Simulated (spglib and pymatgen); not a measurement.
Total pair distribution g(r) of the ideal crystal, all pairs weighted alike, broadened by a Gaussian of σ = 0.08 Å:

| r (Å) | g(r) |
|---|---|
| 2.0 | 0.00 |
| 2.1 | 0.06 |
| 2.2 | 0.81 |
| 2.3 | 2.31 |
| 2.4 | 1.82 |
| 2.5 | 0.62 |
| 2.6 | 0.99 |
| 2.7 | 3.39 |
| 2.8 | 3.79 |
| 2.9 | 1.57 |
| 3.0 | 0.57 |
| 3.1 | 0.88 |
| 3.2 | 1.17 |
| 3.3 | 0.95 |
| 3.4 | 0.36 |
| 3.5 | 0.13 |
| 3.6 | 0.36 |
| 3.7 | 0.44 |
| 3.8 | 0.33 |
| 3.9 | 0.87 |
| 4.0 | 1.38 |
| 4.1 | 1.29 |
| 4.2 | 0.86 |
| 4.3 | 0.22 |
| 4.4 | 0.30 |
| 4.5 | 0.96 |
| 4.6 | 1.94 |
| 4.7 | 1.51 |
| 4.8 | 1.07 |
| 4.9 | 1.30 |
| 5.0 | 1.73 |
| 5.1 | 1.81 |
| 5.2 | 0.99 |
| 5.3 | 0.34 |
| 5.4 | 0.44 |
| 5.5 | 0.91 |
| 5.6 | 0.89 |
| 5.7 | 0.80 |
| 5.8 | 0.83 |
| 5.9 | 1.01 |
| 6.0 | 1.27 |

Problem. To which candidate does the pair distribution belong?
A. Sc(SiNi)2, I4/mmm (No. 139), a = b = 3.8054 Å, c = 9.4903 Å, α = β = γ = 90.00°
B. ScCoSi, Pnma (No. 62), a = 6.4286 Å, b = 3.9742 Å, c = 6.7816 Å, α = β = γ = 90.00°
C. Sc(CoSi)2, I4/mmm (No. 139), a = b = 3.7492 Å, c = 9.5391 Å, α = β = γ = 90.00°
D. Al(CoSi)2, P-3m1 (No. 164), a = b = 3.8894 Å, c = 4.5877 Å, α = β = 90.00°, γ = 120.00°

Solution. B, ScCoSi, Pnma (No. 62), a = 6.4286 Å, b = 3.9742 Å, c = 6.7816 Å, α = β = γ = 90.00°

Other candidates: Sc(SiNi)2, DFT-relaxed, Materials Project mp-3587; Al(CoSi)2, DFT-relaxed, Materials Project mp-10010; Sc(CoSi)2, DFT-relaxed, Materials Project mp-4131.

Structure: Materials Project mp-1103034, relaxed with DFT. (spglib and pymatgen; tolerance 0.01 Å.)
